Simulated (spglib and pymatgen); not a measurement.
**Hf(AlFe)$_{6}$: a form to analyse**

Space group Immm (No. 71); a = 4.908 Å, b = 8.462 Å, c = 8.487 Å, α = β = γ = 90.00°

```tsv
atom	site	symmetry	x	y	z
Hf	2a	mmm	0.0000	0.0000	0.0000
Al	4i	mm2	0.0000	0.0000	0.3439
Al	4g	m2m	0.0000	0.3356	0.0000
Al	4j	mm2	0.5000	0.0000	0.1852
Fe	8k	-1	0.2500	0.2500	0.2500
Fe	4h	m2m	0.5000	0.2390	0.0000
```

Question: List the strongest reflections for neutron radiation (λ = 1.5401 Å).

Answer: Simulated powder pattern, neutron, λ = 1.5401 Å (kinematic, ideal powder, no thermal factors, coherent scattering alone; the 30 strongest lines at most, above 1 %, up to 2θ = 90°):

| 2θ (°) | d (Å) | I/Imax (%) | hkl |
|---|---|---|---|
| 20.88 | 4.249 | 7.8 | (101) |
| 20.97 | 4.231 | 48 | (020) |
| 29.77 | 2.998 | 18 | (121) |
| 29.79 | 2.996 | 8.7 | (022) |
| 36.71 | 2.446 | 7.7 | (130) |
| 42.50 | 2.124 | 71 | (202) |
| 42.54 | 2.123 | 24 | (220) |
| 42.56 | 2.122 | 38 | (004) |
| 42.58 | 2.121 | 46 | (123) |
| 42.62 | 2.119 | 15 | (132) |
| 42.69 | 2.116 | 47 | (040) |
| 47.86 | 1.899 | 100 | (222) |
| 47.91 | 1.897 | 47 | (024) |
| 47.99 | 1.894 | 12 | (141) |
| 48.00 | 1.893 | 7.5 | (042) |
| 61.82 | 1.499 | 52 | (242) |
| 61.86 | 1.498 | 28 | (044) |
| 69.97 | 1.343 | 21 | (323) |
| 70.00 | 1.343 | 6.7 | (332) |
| 70.06 | 1.342 | 9.7 | (026) |
| 70.24 | 1.339 | 10 | (161) |
| 74.09 | 1.278 | 6.9 | (145) |
| 77.74 | 1.227 | 25 | (400) |
| 77.86 | 1.226 | 48 | (206) |
| 78.06 | 1.223 | 16 | (260) |
| 78.09 | 1.222 | 28 | (163) |
| 81.60 | 1.178 | 9.7 | (420) |
| 81.71 | 1.177 | 22 | (226)+(107) |
| 81.89 | 1.175 | 30 | (262) |
| 81.93 | 1.175 | 14 | (064) |

Structure: Materials Project mp-1224395, relaxed with DFT. Worked out with spglib and pymatgen to 0.01 Å.
